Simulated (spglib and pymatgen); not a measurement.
An unreduced description of a crystal follows.

```cif
data_B2Co3Lu
_chemical_formula_sum 'B2 Co3 Lu1'
_space_group_name_H-M_alt 'P 1'
_space_group_IT_number 1
_cell_length_a 5.74375
_cell_length_b 4.91764
_cell_length_c 4.91764
_cell_angle_alpha 60.000
_cell_angle_beta 64.654
_cell_angle_gamma 31.110
loop_
_space_group_symop_operation_xyz
  'x, y, z'
loop_
_atom_site_label
_atom_site_type_symbol
_atom_site_fract_x
_atom_site_fract_y
_atom_site_fract_z
_atom_site_occupancy
B1 B 0.65867 0.85857 0.17358 1
B2 B 0.65867 0.52524 0.84025 1
Co1 Co 0.15867 0.69190 0.00692 1
Co2 Co 0.15867 0.19190 0.00692 1
Co3 Co 0.15867 0.19190 0.50692 1
Lu1 Lu 0.65867 0.19190 0.50692 1
```

Q: Determine the space group and list the independent atoms.

A: Hexagonal, point group 6/mmm, Pearson symbol hP6; the primitive cell holds 6 atoms. Sites, in one of the equivalent choices of origin:

Space group P6/mmm (No. 191); a = b = 4.9176 Å, c = 2.9677 Å, α = β = 90.00°, γ = 120.00°

| atom | site | symmetry | x | y | z |
|---|---|---|---|---|---|
| Lu | 1a | 6/mmm | 0.0000 | 0.0000 | 0.0000 |
| Co | 3g | mmm | 0.5000 | 0.5000 | 0.5000 |
| B | 2c | -6m2 | 0.3333 | 0.6667 | 0.0000 |

Structure: Materials Project mp-15709, relaxed with DFT. Worked out with spglib and pymatgen to 0.01 Å.
